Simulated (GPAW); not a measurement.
**Ballistic transport through a Au chain with two B atoms in line, from relaxation to T(E)**

Aim: the conductance of a Au chain with two B atoms in line after relaxation, and whether geometry, basis or functional moves it most.

Program: GPAW 26.7.0. Level of theory: GPAW LCAO, PAW setups; relaxation of the junction within the symmetry of its start, lead ends held, in the first sound run; inputs show where later runs differ. Results are calculated unless marked as measured.

**1. Starting point**

The cell holds 14 atoms: 12 Au and 2 B. Cell: a = 9.000 Å, b = 9.000 Å, c = 34.210 Å, α = 90.0°, β = 90.0°, γ = 90.0°. Regions: left lead, 6 atoms (6 Au); channel, 2 atoms (2 B); right lead, 6 atoms (6 Au). Vacuum lies along a and b. The structure is stacked along c, and the current runs across the ab planes.

**2. Relaxation**

Transmission follows bond lengths closely, so the atoms between the held lead ends are relaxed first, within whatever symmetry the start has.

run.py reads:

```python
import json
from ase import Atoms
from ase.constraints import FixAtoms
from ase.optimize import BFGS
from gpaw import GPAW, FermiDirac

device = Atoms(
    ['Au', 'Au', 'Au', 'Au', 'Au', 'Au', 'B', 'B', 'Au', 'Au', 'Au', 'Au', 'Au', 'Au'],
    positions=[
        [4.50000, 4.50000, 1.30000],
        [4.50000, 4.50000, 3.90000],
        [4.50000, 4.50000, 6.50000],
        [4.50000, 4.50000, 9.10000],
        [4.50000, 4.50000, 11.70000],
        [4.50000, 4.50000, 14.30000],
        [4.50000, 4.50000, 16.33000],
        [4.50000, 4.50000, 17.88000],
        [4.50000, 4.50000, 19.91000],
        [4.50000, 4.50000, 22.51000],
        [4.50000, 4.50000, 25.11000],
        [4.50000, 4.50000, 27.71000],
        [4.50000, 4.50000, 30.31000],
        [4.50000, 4.50000, 32.91000]],
    cell=[[9.0, 0.0, 0.0], [0.0, 9.0, 0.0], [0.0, 0.0, 34.21]],
    pbc=True)

device.set_constraint(FixAtoms([0, 1, 2, 3, 4, 9, 10, 11, 12, 13]))
device.calc = GPAW(mode='lcao', basis='dzp', xc='PBE', h=0.18,
                   kpts={'size': (1, 1, 3), 'gamma': True},
                   symmetry={'tolerance': 1e-3, 'extra_ids': [1, 1, 1, 1, 1, 0, 0, 0, 0, 1, 1, 1, 1, 1]},
                   occupations=FermiDirac(0.1), maxiter=250,
                   mixer=dict(beta=0.1, nmaxold=8, weight=100.0),
                   convergence=dict(density=0.0001), txt='relax.txt')
path = []
opt = BFGS(device, maxstep=0.15)
opt.attach(lambda: path.append((device.get_potential_energy(), device.positions.tolist(), device.get_forces().tolist())))
relaxed = bool(opt.run(fmax=0.05, steps=50))
json.dump(dict(relaxed=relaxed, path=path, positions=device.positions.tolist(), moments=device.get_magnetic_moments().tolist(),
               forces=device.get_forces(apply_constraint=False).tolist()), open('result.json', 'w'))
```

On the command line:

```bash
$ OMP_NUM_THREADS=1 OPENBLAS_NUM_THREADS=1 python run.py
```

Output:

```text
Step          Energy          fmax
BFGS:    0      -22.369265        3.864591
BFGS:    1      -22.630128        0.270987
BFGS:    2      -22.631879        0.148099
BFGS:    3      -22.632765        0.116192
BFGS:    4      -22.633127        0.065337
BFGS:    5      -22.633235        0.024258
```

Elapsed: 2.6 min, on 1 thread of Arm Neoverse V1, shared host; peak memory 1.5 GiB.

Step by step:

```csv
step,energy less that of the first step (eV),largest force (eV/Å)
1,0.0000,3.8646
2,-0.2698,0.2710
3,-0.2713,0.1481
4,-0.2719,0.1162
5,-0.2720,0.0653
6,-0.2712,0.0243
```

The atoms that moved most (Å):

```csv
atom,dx,dy,dz,length
B7,0.000,0.000,-0.053,0.053
B8,0.000,0.000,0.053,0.053
Au9,0.000,0.000,-0.036,0.036
Au6,0.000,0.000,0.036,0.036
```

Final coordinates:

```cif
data_structure
_symmetry_space_group_name_H-M 'P 1'
_symmetry_Int_Tables_number 1
_cell_length_a 9.0000
_cell_length_b 9.0000
_cell_length_c 34.2100
_cell_angle_alpha 90.000
_cell_angle_beta 90.000
_cell_angle_gamma 90.000
_cell_volume 2771.01
loop_
_atom_site_label
_atom_site_type_symbol
_atom_site_fract_x
_atom_site_fract_y
_atom_site_fract_z
_atom_site_occupancy
Au1 Au 0.50000 0.50000 0.03800 1
Au2 Au 0.50000 0.50000 0.11400 1
Au3 Au 0.50000 0.50000 0.19000 1
Au4 Au 0.50000 0.50000 0.26600 1
Au5 Au 0.50000 0.50000 0.34201 1
Au6 Au 0.50000 0.50000 0.41906 1
B7 B 0.50000 0.50000 0.47579 1
B8 B 0.50000 0.50000 0.52421 1
Au9 Au 0.50000 0.50000 0.58094 1
Au10 Au 0.50000 0.50000 0.65799 1
Au11 Au 0.50000 0.50000 0.73400 1
Au12 Au 0.50000 0.50000 0.81000 1
Au13 Au 0.50000 0.50000 0.88600 1
Au14 Au 0.50000 0.50000 0.96200 1
```

The relaxation lowered the energy of the cell by 0.271 eV (energies extrapolated to zero smearing; the optimiser's log prints free energies). The largest force left on a free atom is 0.024 eV/Å.

**3. Double-zeta polarised basis**

The script solves lead and junction separately, takes H and S in the orbital basis, and joins semi-infinite leads through their self-energies; the dzp basis is the working standard.

This step: GPAW LCAO, PAW setups; Landauer transmission from Green's functions with principal layers (ASE), zero bias (GPAW 26.7.0).

run.py reads:

```python
import json
import numpy as np
from ase import Atoms
from ase.transport.calculators import TransportCalculator
from gpaw import GPAW, FermiDirac
from gpaw.lcao.tools import get_lcao_hamiltonian
from scipy.linalg import eigh

# The junction with lead layers at both ends, along the third cell vector
device = Atoms(
    ['Au', 'Au', 'Au', 'Au', 'Au', 'Au', 'B', 'B', 'Au', 'Au', 'Au', 'Au', 'Au', 'Au'],
    positions=[
        [4.50000, 4.50000, 1.30000],
        [4.50000, 4.50000, 3.90000],
        [4.50000, 4.50000, 6.50000],
        [4.50000, 4.50000, 9.10000],
        [4.50000, 4.50000, 11.70000],
        [4.50000, 4.50000, 14.33614],
        [4.50000, 4.50000, 16.27668],
        [4.50000, 4.50000, 17.93332],
        [4.50000, 4.50000, 19.87386],
        [4.50000, 4.50000, 22.51000],
        [4.50000, 4.50000, 25.11000],
        [4.50000, 4.50000, 27.71000],
        [4.50000, 4.50000, 30.31000],
        [4.50000, 4.50000, 32.91000]],
    cell=[[9.0, 0.0, 0.0], [0.0, 9.0, 0.0], [0.0, 0.0, 34.21]],
    pbc=True)

# One principal layer of the lead: the first 3 atoms of the device
lead = Atoms(
    ['Au', 'Au', 'Au'],
    positions=[
        [4.50000, 4.50000, 1.30000],
        [4.50000, 4.50000, 3.90000],
        [4.50000, 4.50000, 6.50000]],
    cell=[[9.0, 0.0, 0.0], [0.0, 9.0, 0.0], [0.0, 0.0, 7.8]],
    pbc=True)

settings = dict(mode='lcao', basis='dzp', xc='PBE', h=0.2,
                occupations=FermiDirac(0.1), maxiter=250,
                mixer=dict(beta=0.1, nmaxold=8, weight=100.0),
                convergence=dict(density=0.0001))
energies = np.arange(-2, 2 + 1e-9, 0.025)
eta = 0.0001
n1, n2 = 1, 1
# k and -k transmit alike, so half of the mesh across the current serves
mesh = [(i, j) for i in range(n1) for j in range(n2) if (i, j) <= (-i % n1, -j % n2)]
weights = np.array([1 if (i, j) == (-i % n1, -j % n2) else 2 for i, j in mesh]) / (n1 * n2)

# [... helper functions left out ...]
fermi_lead = ground_state(lead, (1, 1, 15), 'lead.txt')
fermi_device = ground_state(device, (1, 1, 3), 'device.txt')
# [... loop over the mesh left out, but for ...]
        # Shift the lead onto the potential of the device's first layer
        shift = ((H[:, 0, 0] - H0[:, 0, 0]) / S0[0, 0]).real.mean()
# [...]
kT = 8.617333e-5 * 300
bias = [0.1, 0.2, 0.5, 1.0, 1.5, 2.0]
# [... integrals and printing left out ...]
```

Output:

```text
basis functions: device 206, principal layer 45
Fermi level: lead -4.6464 eV, device -4.4152 eV; lead shifted by -0.0084 eV
largest coupling past the next layer 2.46e-07 eV, largest misfit of the first layer 0.115 eV
  E-E_F (eV)   T (one spin)  [channel counts left out]
    -2.000    1.1440e-02
    -1.975    1.2039e-02
    -1.950    1.4668e-02
    -1.925    2.3473e-02
    -1.900    5.2721e-02
    -1.875    1.6345e-01
    -1.850    6.1943e-01
    -1.825    9.4134e-01
    -1.800    5.0486e-01
    -1.775    3.0216e-01
    -1.750    2.1534e-01
    -1.725    1.7108e-01
    -1.700    1.4536e-01
    -1.675    1.2903e-01
    -1.650    1.1801e-01
    -1.625    1.1025e-01
[...]
1.825    1.1776e-01
     1.850    1.1763e-01
     1.875    1.1752e-01
     1.900    1.1741e-01
     1.925    1.1731e-01
     1.950    1.1721e-01
     1.975    1.1712e-01
     2.000    1.1703e-01
conductance at 300 K: 0.26172 G0 a cell; thermopower 8.935 uV/K
current from the zero-bias T(E) at 0.1 V: 2.0308 uA
current from the zero-bias T(E) at 0.2 V: 4.0856 uA
current from the zero-bias T(E) at 0.5 V: 10.629 uA
current from the zero-bias T(E) at 1.0 V: 20.557 uA
current from the zero-bias T(E) at 1.5 V: 26.872 uA
current from the zero-bias T(E) at 2.0 V: 33.828 uA
```

Run time: 53 s. Hardware: 1 thread; peak memory 1.1 GiB.

Numbers from this step:

```yaml
conductance: 0.2617 G₀
largest_coupling_past_the_next_principal_layer: 2.46e-7 eV
largest_misfit_of_the_first_principal_layer: 0.1151 eV
shift_that_aligns_the_lead: -0.008396 eV
basis_functions_of_the_junction: 206
basis_functions_of_a_principal_layer: 45
transmission_at_the_fermi_level_one_spin: 0.2610
```

One spin. Transmission, zone mean against energy, zero at the Fermi level:

energy (eV), transmission, zone mean and a bar:
```
   -2.000      0.011 
   -1.900      0.053 #
   -1.825      0.941 ##############################
   -1.800      0.505 ################
   -1.700      0.145 ####
   -1.600      0.105 ###
   -1.500      0.093 ###
   -1.400      0.089 ###
   -1.300      0.087 ##
   -1.200      0.088 ##
   -1.100      0.439 ##############
   -1.075      0.462 ###############
   -1.000      0.388 ############
   -0.900      0.217 #######
   -0.800      0.146 ####
   -0.700      0.137 ####
   -0.600      0.169 #####
   -0.500      0.239 #######
   -0.400      0.325 ##########
   -0.300      0.392 ############
   -0.275      0.400 #############
   -0.200      0.366 ###########
   -0.100      0.292 #########
    0.000      0.261 ########
    0.100      0.233 #######
    0.200      0.210 ######
    0.300      0.192 ######
    0.400      0.177 #####
    0.500      0.165 #####
    0.600      0.155 #####
    0.700      0.148 ####
    0.800      0.145 ####
    0.900      0.135 ####
    1.000      0.132 ####
    1.100      0.128 ####
    1.200      0.126 ####
    1.300      0.123 ####
    1.400      0.122 ####
    1.500      0.120 ####
    1.600      0.119 ###
    1.700      0.119 ###
    1.800      0.118 ###
    1.900      0.117 ###
    2.000      0.117 ###
```

Not self-consistent under bias; the bias window is split evenly. The current through one cell, from the zero-bias transmission by bias:

```csv
bias (V),"current through one cell, from the zero-bias transmission (μA)"
0.100,2.03
0.200,4.09
0.500,10.6
1.000,20.6
1.500,26.9
2.000,33.8
```

Transmission of the three most open eigenchannels against energy, zero at the Fermi level:

```csv
energy (eV),channel 1,channel 2,channel 3
-2.000,0.00566,0.00566,1.2e-4
-1.800,0.492,0.00633,0.00633
-1.600,0.0855,0.00958,0.00958
-1.400,0.0596,0.0149,0.0149
-1.200,0.0541,0.0169,0.0169
-1.000,0.359,0.0142,0.0142
-0.800,0.122,0.0120,0.0120
-0.600,0.145,0.0124,0.0124
-0.400,0.293,0.0163,0.0163
-0.200,0.321,0.0228,0.0228
0.000,0.261,1.2e-11,1.2e-11
0.200,0.210,0,0
0.400,0.177,0,0
0.600,0.155,0,0
0.800,0.145,0,0
1.000,0.132,0,0
1.200,0.126,0,0
1.400,0.122,0,0
1.600,0.119,0,0
1.800,0.118,0,0
2.000,0.117,0,0
```

Couplings past the next layer reach 2.5e-7 eV, small enough to drop; the matrix elements of the cell's first layer differ from the bulk lead's by up to 0.12 eV. That layer keeps its own values in the calculation, and only beyond it is the lead taken as perfect. The Fermi levels of lead and junction count from different zeros of potential, one for each periodic cell; with both set to zero, the small remaining shift is what aligns them. Without spin-orbit coupling, which is large for these atoms, channel counts and T are those of the scalar-relativistic bands. By hand: G = 0.2617 × 77.48 μS = 20.3 μS, a resistance of 49.3 kΩ; at 0.1 V a linear junction would pass 2.03 μA, and the integral over the bias window gives 2.03 μA.

**4. GPAW, szp: basis = "szp(dzp)"**

The second zeta is dropped, the polarisation orbitals stay.

Changes to run.py since step 3:

```diff
@@ -39,3 +39,3 @@
 
-settings = dict(mode='lcao', basis='dzp', xc='PBE', h=0.2,
+settings = dict(mode='lcao', basis='szp(dzp)', xc='PBE', h=0.2,
                 occupations=FermiDirac(0.1), maxiter=250,
```

Output:

```text
basis functions: device 126, principal layer 27
Fermi level: lead -4.4852 eV, device -4.3815 eV; lead shifted by -0.0121 eV
largest coupling past the next layer 2.47e-07 eV, largest misfit of the first layer 0.119 eV
  E-E_F (eV)   T (one spin)  [channel counts left out]
    -2.000    9.3042e-03
    -1.975    1.4557e-02
    -1.950    2.8499e-02
    -1.925    6.6045e-02
    -1.900    1.7483e-01
    -1.875    4.9637e-01
    -1.850    9.7813e-01
    -1.825    8.1076e-01
    -1.800    5.1638e-01
    -1.775    3.5671e-01
    -1.750    2.7141e-01
    -1.725    2.2150e-01
    -1.700    1.8982e-01
    -1.675    1.6842e-01
    -1.650    1.5327e-01
    -1.625    1.4218e-01
[...]
1.825    1.1347e-01
     1.850    1.1346e-01
     1.875    1.1346e-01
     1.900    1.1347e-01
     1.925    1.1349e-01
     1.950    1.1352e-01
     1.975    1.1356e-01
     2.000    1.1361e-01
conductance at 300 K: 0.2532 G0 a cell; thermopower 11.82 uV/K
current from the zero-bias T(E) at 0.1 V: 1.9731 uA
current from the zero-bias T(E) at 0.2 V: 4.0313 uA
current from the zero-bias T(E) at 0.5 V: 10.881 uA
current from the zero-bias T(E) at 1.0 V: 20.907 uA
current from the zero-bias T(E) at 1.5 V: 26.881 uA
current from the zero-bias T(E) at 2.0 V: 32.711 uA
```

Elapsed: 44 s, on 1 thread; peak memory 1.1 GiB.

This step gave:

* conductance: 0.2532 G₀
* largest coupling past the next principal layer: 2.47e-7 eV
* largest misfit of the first principal layer: 0.1190 eV
* shift that aligns the lead: -0.01215 eV
* basis functions of the junction: 126
* basis functions of a principal layer: 27
* transmission at the Fermi level (one spin): 0.2508

One spin. Transmission, zone mean against energy, zero at the Fermi level:

```csv
energy (eV),"transmission, zone mean"
-2.000,0.00930
-1.900,0.175
-1.850,0.978
-1.800,0.516
-1.700,0.190
-1.600,0.134
-1.500,0.116
-1.400,0.111
-1.300,0.114
-1.200,0.212
-1.100,0.336
-1.000,0.268
-0.900,0.166
-0.800,0.125
-0.700,0.125
-0.600,0.160
-0.500,0.239
-0.400,0.342
-0.300,0.410
-0.275,0.414
-0.200,0.408
-0.100,0.324
0.000,0.251
0.100,0.223
0.200,0.200
0.300,0.182
0.400,0.168
0.500,0.156
0.600,0.147
0.700,0.140
0.800,0.134
0.900,0.129
1.000,0.125
1.100,0.122
1.200,0.119
1.300,0.118
1.400,0.116
1.500,0.115
1.600,0.114
1.700,0.114
1.800,0.114
1.900,0.113
2.000,0.114
```

Not self-consistent under bias; the bias window is split evenly. The current through one cell, from the zero-bias transmission by bias:

```csv
bias (V),"current through one cell, from the zero-bias transmission (μA)"
0.100,1.97
0.200,4.03
0.500,10.9
1.000,20.9
1.500,26.9
2.000,32.7
```

The transmission of the three most open eigenchannels by energy, zero at the Fermi level:

```csv
energy (eV),channel 1,channel 2,channel 3
-2.000,0.00342,0.00342,0.00246
-1.900,0.168,0.00350,0.00350
-1.800,0.509,0.00392,0.00392
-1.700,0.180,0.00479,0.00479
-1.600,0.121,0.00630,0.00630
-1.500,0.0989,0.00865,0.00865
-1.400,0.0876,0.0119,0.0119
-1.300,0.0826,0.0155,0.0155
-1.200,0.175,0.0185,0.0185
-1.100,0.297,0.0198,0.0198
-1.000,0.229,0.0198,0.0198
-0.900,0.128,0.0191,0.0191
-0.800,0.0873,0.0190,0.0190
-0.700,0.0856,0.0197,0.0197
-0.600,0.117,0.0215,0.0215
-0.500,0.189,0.0251,0.0251
-0.400,0.281,0.0309,0.0309
-0.300,0.330,0.0399,0.0399
-0.200,0.305,0.0516,0.0516
-0.100,0.281,0.0213,0.0213
0.000,0.251,8.2e-11,8.2e-11
0.100,0.223,2.6e-11,2.6e-11
0.200,0.200,0,0
0.300,0.182,0,0
0.400,0.168,0,0
0.500,0.156,0,0
0.600,0.147,0,0
0.700,0.140,0,0
0.800,0.134,0,0
0.900,0.129,0,0
1.000,0.125,0,0
1.100,0.122,0,0
1.200,0.119,0,0
1.300,0.118,0,0
1.400,0.116,0,0
1.500,0.115,0,0
1.600,0.114,0,0
1.700,0.114,0,0
1.800,0.114,0,0
1.900,0.113,0,0
2.000,0.114,0,0
```

The conductance, 0.253 G₀, lies 3.3 % below that of the dzp run.

**5. GPAW, sz: basis = "sz(dzp)"**

The minimal basis is the cheapest rung: no second zeta and no polarisation.

Changes to run.py since step 4:

```diff
@@ -39,3 +39,3 @@
 
-settings = dict(mode='lcao', basis='szp(dzp)', xc='PBE', h=0.2,
+settings = dict(mode='lcao', basis='sz(dzp)', xc='PBE', h=0.2,
                 occupations=FermiDirac(0.1), maxiter=250,
```

Output:

```text
basis functions: device 80, principal layer 18
Fermi level: lead -4.4268 eV, device -4.3452 eV; lead shifted by -0.0178 eV
largest coupling past the next layer 2.47e-07 eV, largest misfit of the first layer 0.120 eV
  E-E_F (eV)   T (one spin)  channels
    -2.000    1.2120e-02    3.0000
    -1.975    1.9838e-02    3.0000
    -1.950    4.0246e-02    3.0000
[...]
1.975    9.8202e-02    1.0000
     2.000    9.8461e-02    1.0000
conductance at 300 K: 0.21869 G0 a cell; thermopower 13.17 uV/K
current from the zero-bias T(E) at 0.1 V: 1.7048 uA
current from the zero-bias T(E) at 0.2 V: 3.495 uA
current from the zero-bias T(E) at 0.5 V: 9.7746 uA
current from the zero-bias T(E) at 1.0 V: 19.342 uA
current from the zero-bias T(E) at 1.5 V: 25.065 uA
current from the zero-bias T(E) at 2.0 V: 30.382 uA
```

Wall time 47 s (1 thread); peak memory 1 GiB.

This step gave:

```yaml
conductance: 0.2187 G₀
largest_misfit_of_the_first_principal_layer: 0.1199 eV
shift_that_aligns_the_lead: -0.01779 eV
basis_functions_of_the_junction: 80
basis_functions_of_a_principal_layer: 18
transmission_at_the_fermi_level_one_spin: 0.2164
open_channels_of_the_lead_at_the_fermi_level_one_spin: 1
```

One spin. Transmission, zone mean against energy, zero at the Fermi level:

```csv
energy (eV),"transmission, zone mean"
-2.000,0.0121
-1.900,0.261
-1.850,0.994
-1.800,0.452
-1.700,0.183
-1.600,0.132
-1.500,0.116
-1.400,0.113
-1.300,0.118
-1.200,0.242
-1.100,0.321
-1.000,0.250
-0.900,0.158
-0.800,0.128
-0.700,0.132
-0.600,0.173
-0.500,0.259
-0.400,0.353
-0.300,0.398
-0.200,0.398
-0.100,0.260
0.000,0.216
0.100,0.190
0.200,0.169
0.300,0.153
0.400,0.140
0.500,0.130
0.600,0.122
0.700,0.116
0.800,0.111
0.900,0.107
1.000,0.103
1.100,0.101
1.200,0.0991
1.300,0.0978
1.400,0.0969
1.500,0.0964
1.600,0.0962
1.700,0.0964
1.800,0.0968
1.900,0.0975
2.000,0.0985
```

The conductance, 0.219 G₀, lies 16 % below that of the dzp run.

**6. RPBE in the dzp basis: xc = "RPBE"**

Back in the dzp basis, the functional changes from PBE to RPBE, to set the spread between functionals beside that between bases.

Changes to run.py since step 5:

```diff
@@ -39,3 +39,3 @@
 
-settings = dict(mode='lcao', basis='sz(dzp)', xc='PBE', h=0.2,
+settings = dict(mode='lcao', basis='dzp', xc='RPBE', h=0.2,
                 occupations=FermiDirac(0.1), maxiter=250,
```

Output:

```text
basis functions: device 206, principal layer 45
Fermi level: lead -4.5144 eV, device -4.2873 eV; lead shifted by -0.0077 eV
largest coupling past the next layer 2.64e-07 eV, largest misfit of the first layer 0.117 eV
  E-E_F (eV)   T (one spin)  channels
    -2.000    1.0855e-02    3.0000
    -1.975    1.1387e-02    3.0000
    -1.950    1.3751e-02    3.0000
[...]
1.975    1.2248e-01    1.0000
     2.000    1.2244e-01    1.0000
conductance at 300 K: 0.2702 G0 a cell; thermopower 8.5 uV/K
current from the zero-bias T(E) at 0.1 V: 2.0955 uA
current from the zero-bias T(E) at 0.2 V: 4.2067 uA
current from the zero-bias T(E) at 0.5 V: 10.846 uA
current from the zero-bias T(E) at 1.0 V: 20.778 uA
current from the zero-bias T(E) at 1.5 V: 27.118 uA
current from the zero-bias T(E) at 2.0 V: 34.468 uA
```

It took 55 s on 1 thread; peak memory 1.1 GiB.

Numbers from this step:

* conductance: 0.2702 G₀
* largest coupling past the next principal layer: 2.64e-7 eV
* largest misfit of the first principal layer: 0.1166 eV
* shift that aligns the lead: -0.007663 eV
* basis functions of the junction: 206
* basis functions of a principal layer: 45
* transmission at the Fermi level (one spin): 0.2697

The conductance, 0.270 G₀, lies 3.2 % above that of the dzp run.

(Continued in part 2 of 2.)

[Logs are printed without paths, hosts, clocks, repeated set-up lines and the standing remarks that a program may print on its own settings, such as how far it seeks lower states.]

[Hosts, paths, dates, database ids (printed as entryN), source tags and the programs' standing remarks are cut or masked in the printed files.]
